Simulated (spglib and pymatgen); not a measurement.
```
CELL_PARAMETERS angstrom
      0.00000     4.04985     4.04985
      4.04985     0.00000     4.04985
      4.04985     4.04985     0.00000
ATOMIC_POSITIONS crystal
  K  0.25000 0.25000 0.25000
  K  0.75000 0.75000 0.75000
  Li 0.50000 0.50000 0.50000
  Cu 0.00000 0.00000 0.00000
  F  0.76049 0.23951 0.23951
  F  0.23951 0.76049 0.76049
  F  0.23951 0.76049 0.23951
  F  0.76049 0.23951 0.76049
  F  0.23951 0.23951 0.76049
  F  0.76049 0.76049 0.23951
```

Question: Write the same structure as an XYZ file.

Answer: 
```xyz
10
Lattice="0.0000 4.0498 4.0498 4.0498 0.0000 4.0498 4.0498 4.0498 0.0000" Properties=species:S:1:pos:R:3 pbc="T T T"
K      2.0249     2.0249     2.0249
K      6.0748     6.0748     6.0748
Li     4.0498     4.0498     4.0498
Cu     0.0000     0.0000     0.0000
F      1.9400     4.0498     4.0498
F      6.1597     4.0498     4.0498
F      4.0498     1.9400     4.0498
F      4.0498     6.1597     4.0498
F      4.0498     4.0498     1.9400
F      4.0498     4.0498     6.1597
```

The structure is the DFT-relaxed one (GGA, GGA+U or r2SCAN) of Materials Project entry mp-1207213. Worked out with spglib and pymatgen to 0.01 Å.
